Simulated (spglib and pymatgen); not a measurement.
Simulated powder pattern, Co Kα, λ = 1.79026 Å (kinematic, ideal powder, no thermal factors, no anomalous dispersion; the 14 strongest lines at most, above 1 %, up to 2θ = 90°):

```json
[
 {"2θ (°)": "17.60", "I/Imax (%)": "16"},
 {"2θ (°)": "20.35", "I/Imax (%)": "22"},
 {"2θ (°)": "28.94", "I/Imax (%)": "100"},
 {"2θ (°)": "34.07", "I/Imax (%)": "10"},
 {"2θ (°)": "35.64", "I/Imax (%)": "48"},
 {"2θ (°)": "41.38", "I/Imax (%)": "53"},
 {"2θ (°)": "46.54", "I/Imax (%)": "13"},
 {"2θ (°)": "51.28", "I/Imax (%)": "46"},
 {"2θ (°)": "59.96", "I/Imax (%)": "36"},
 {"2θ (°)": "64.01", "I/Imax (%)": "7.0"},
 {"2θ (°)": "67.93", "I/Imax (%)": "21"},
 {"2θ (°)": "71.74", "I/Imax (%)": "19"},
 {"2θ (°)": "75.47", "I/Imax (%)": "12"},
 {"2θ (°)": "82.76", "I/Imax (%)": "25"}
]
```

### Question
Which structure gives this pattern?
(A) TlSbCl6, C2/c (No. 15), a = 12.0224 Å, b = 6.3918 Å, c = 11.9834 Å, α = γ = 90.00°, β = 100.27°
(B) La5TlTe8, I-4 (No. 82), a = b = 9.8155 Å, c = 9.7406 Å, α = β = γ = 90.00°
(C) TlBiTe2, R-3m, hexagonal axes (No. 166), a = b = 4.5529 Å, c = 23.8913 Å, α = β = 90.00°, γ = 120.00°
(D) Tl2TeCl6, Fm-3m (No. 225), a = b = c = 10.1335 Å, α = β = γ = 90.00°

### Answer
D, Tl2TeCl6, Fm-3m (No. 225), a = b = c = 10.1335 Å, α = β = γ = 90.00°

Other candidates: La5TlTe8, DFT-relaxed, Materials Project mp-35907; TlSbCl6, DFT-relaxed, Materials Project mp-1208011; TlBiTe2, DFT-relaxed, Materials Project mp-27438.

Structure: Materials Project mp-27833, relaxed with DFT. (spglib and pymatgen; tolerance 0.01 Å.)
